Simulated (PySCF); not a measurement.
Gas-phase reaction: AlH₃.NH₃ + 3 AlCl₂NH₂ + 3 Cl₂ → 4 AlCl₃.NH₃

Method: PySCF energies (xtb for GFN2) plus ideal-gas RRHO corrections (1 bar). † marks an energy on the PBE0/def2-TZVP geometry and frequencies; other levels use their own. 6-31G* has spherical d functions here. All species are closed-shell singlets. B3LYP is the form with VWN-RPA correlation. Adducts (AlH₃.NH₃, AlCl₃.NH₃) have no counterpoise correction, and HF, PBE, BLYP, B3LYP and PBE0 lack dispersion. AlH₃.NH₃, AlCl₂NH₂: computed as isolated molecules; such fragments, hydroxides, amides, oligomers or adducts are transient or little studied in the gas.

B3LYP/6-31G* gives ΔH°(298 K) = -1648 kJ.

What do B3LYP/def2-TZVP†, GFN2-xTB, M06-2X/def2-TZVP† give?

B3LYP/def2-TZVP†: -1540 kJ; GFN2-xTB: -1148 kJ; M06-2X/def2-TZVP†: -1667 kJ. For scale, ΔH°(298 K) is -1648 kJ at this level, -1646 kJ at ωB97M-V/def2-TZVP†, and runs from -1806 to -1148 kJ over the 19 levels computed († marks an energy on the PBE0/def2-TZVP geometry).
